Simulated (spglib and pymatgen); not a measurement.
Simulated powder pattern, Fe Kα, λ = 1.93735 Å (kinematic, ideal powder, no thermal factors, no anomalous dispersion; the 14 strongest lines at most, above 1 %, up to 2θ = 90°):

| 2θ (°) | I/Imax (%) |
|---|---|
| 24.88 | 51 |
| 37.67 | 15 |
| 38.23 | 100 |
| 39.76 | 18 |
| 46.63 | 22 |
| 53.56 | 24 |
| 55.93 | 13 |
| 61.43 | 19 |
| 62.91 | 26 |
| 68.07 | 9.1 |
| 71.16 | 17 |
| 75.70 | 5.0 |
| 80.85 | 25 |
| 81.83 | 13 |

### Question
Which structure gives this pattern?
A) Yb4As2O, I4/mmm (No. 139), a = b = 4.5155 Å, c = 15.3096 Å, α = β = γ = 90.00°
B) YbPO4, I4₁/amd, origin choice 1 (No. 141), a = b = 7.0060 Å, c = 6.1459 Å, α = β = γ = 90.00°
C) Yb(Ni2P)2, P4₂/mnm (No. 136), a = b = 7.0982 Å, c = 3.5390 Å, α = β = γ = 90.00°
D) YbPO4, I4₁/a, origin choice 1 (No. 88), a = b = 4.8952 Å, c = 11.3932 Å, α = β = γ = 90.00°

### Answer
D, YbPO4, I4₁/a, origin choice 1 (No. 88), a = b = 4.8952 Å, c = 11.3932 Å, α = β = γ = 90.00°

Other candidates: Yb(Ni2P)2, DFT-relaxed, Materials Project mp-16066; YbPO4, DFT-relaxed, Materials Project mp-4179; Yb4As2O, DFT-relaxed, Materials Project mp-9799.

Structure: Materials Project mp-12523, relaxed with DFT. By spglib and pymatgen, symprec 0.01 Å.
